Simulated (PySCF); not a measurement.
Gas-phase reaction: TiCl₂(OH)₂ + TiCl₄ + 2 HOCl ⇌ 2 TiCl₄.H₂O + O₂

Energies from PySCF (xtb for GFN2), thermal terms from the rigid-rotor harmonic-oscillator model, ideal gas at 1 bar. † marks an energy on the PBE0/def2-TZVP geometry and frequencies; other levels use their own. MP2 freezes the core. Open shells (unrestricted): O₂ (multiplicity 3); the rest are closed-shell singlets. GFN2 has no spin-polarisation term. B3LYP is the form with VWN-RPA correlation. Adducts (TiCl₄.H₂O) have no counterpoise correction, and HF, PBE, BLYP, B3LYP and PBE0 lack dispersion. TiCl₂(OH)₂, TiCl₄.H₂O: computed as isolated molecules; such fragments, hydroxides, amides, oligomers or adducts are transient or little studied in the gas. MP2 isn't extrapolated to the basis-set limit. Warning, point group unlike the PBE0 one: TiCl₂(OH)₂ (GFN2-xTB).

```json
[
 {"level": "B3LYP/def2-TZVP†", "ΔH°(298 K), kJ": "?"},
 {"level": "GFN2-xTB", "ΔH°(298 K), kJ": "67"},
 {"level": "HF/def2-TZVP†", "ΔH°(298 K), kJ": "-171"},
 {"level": "M06-2X/def2-TZVP†", "ΔH°(298 K), kJ": "?"},
 {"level": "MP2/def2-TZVPP†", "ΔH°(298 K), kJ": "?"},
 {"level": "PBE/def2-SVP", "ΔH°(298 K), kJ": "-186"},
 {"level": "PBE/def2-TZVP†", "ΔH°(298 K), kJ": "?"},
 {"level": "PBE0/def2-SVP†", "ΔH°(298 K), kJ": "-198"},
 {"level": "PBE0/def2-TZVP", "ΔH°(298 K), kJ": "-131"},
 {"level": "ωB97X-V/def2-TZVP†", "ΔH°(298 K), kJ": "-129"}
]
```

Complete the blanks.


- B3LYP/def2-TZVP†, ΔH°(298 K), kJ: -102
- M06-2X/def2-TZVP†, ΔH°(298 K), kJ: -134
- MP2/def2-TZVPP†, ΔH°(298 K), kJ: -142
- PBE/def2-TZVP†, ΔH°(298 K), kJ: -117
